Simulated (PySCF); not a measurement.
Gas-phase reaction: GeBr2 + 6 H ⇌ GeH4 + 2 HBr

Energies from PySCF (xtb for GFN2), thermal terms from the rigid-rotor harmonic-oscillator model, ideal gas at 1 bar. † marks an energy on the PBE0/def2-TZVP geometry and frequencies; other levels use their own. MP2 and CCSD(T) freeze the core. Open shells (unrestricted): H (multiplicity 2); the rest are closed-shell singlets. GFN2 has no spin-polarisation term. Br, Ge: all electrons, no relativistic terms. MP2 isn't extrapolated to the basis-set limit; its ΔH°(298 K) is -1131.8 kJ in def2-SVP and -1167.2 kJ in def2-TZVPP. CCSD(T) isn't extrapolated to the basis-set limit; its ΔH°(298 K) is -1206.1 kJ in def2-SVP and -1243.3 kJ in def2-TZVPP. The harmonic model lacks anharmonicity and excited electronic states, which grow with temperature; levels with a mode under 35 cm⁻¹ are left out. Soft modes under 120 cm⁻¹ make the harmonic entropy rough for GeBr2.

| level | ΔE electronic, kJ | ΔH°(298 K), kJ | ΔS°(298 K), J/K | ΔG°(1600 K), kJ |
|---|---|---|---|---|
| CCSD(T)/def2-TZVPP† | -1326 | -1243 | -392 | -537 |
| GFN2-xTB | -1388 | -1311 | -395 | -603 |
| MP2/def2-TZVPP† | -1250 | -1167 | -392 | -461 |
| LDA/def2-TZVP† | -1388 | -1305 | -392 | -599 |
| ωB97M-V/def2-TZVP† | -1297 | -1214 | -392 | -508 |
| ωB97X-V/def2-TZVP† | -1308 | -1226 | -392 | -520 |
ΔH° is lowest at GFN2-xTB and highest at MP2/def2-TZVPP†. No reference value is set beside these.
